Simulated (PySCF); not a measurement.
Ligand exchange on a metal centre used in film growth or etching (Zr F-OH). Isolated molecules, 0 K electronic values unless said otherwise. One relaxed conformer stands for each flexible species; it need not be the lowest. In the def2 sets, heavy atoms carry core potentials. All members: neutral, multiplicity 1. Level: B3LYP-D3(BJ)/def2-TZVP // r2SCAN-D4/def2-SVP (PySCF), beside PBE-D3(BJ)/def2-TZVP // r2SCAN-D4/def2-SVP (PySCF) at the same geometries. B3LYP has the VWN-RPA correlation part, as in Gaussian. 

```
species        HOMO–LUMO gap, PBE (eV)  HOMO–LUMO gap, B3LYP-D3(BJ) (eV)
-------------  -----------------------  --------------------------------
[Zr(OH)4]                         6.15                              7.91
[Zr(F)(OH)3]                      6.38                              8.14
[Zr(F)2(OH)2]                     6.75                              8.60
[Zr(F)3(OH)]                      6.85                              8.97
[Zr(F)4]                          7.89                          withheld
```

**Question.** Fit y = a + b·x, y being the HOMO–LUMO gap at the first level, to the 4 complete rows by least squares, with x = the PBE value in eV. Give a, b and the rms residual, and predict the withheld value.

**Answer.** Means of the 4 rows: x̄ = 6.5325, ȳ = 8.405 eV. Σ(x − x̄)² = 0.31767 and Σ(x − x̄)(y − ȳ) = 0.45155, so b = 1.421 and a = ȳ − b·x̄ = -0.878 eV. The rms residual is 0.088 eV. At x = 7.89 the line gives 10.33 eV, outside the range of the fitted rows. The run for [Zr(F)4] gave 10.24 eV, so the line is off by 0.09 eV, within twice the rms residual.

Codes: PySCF.
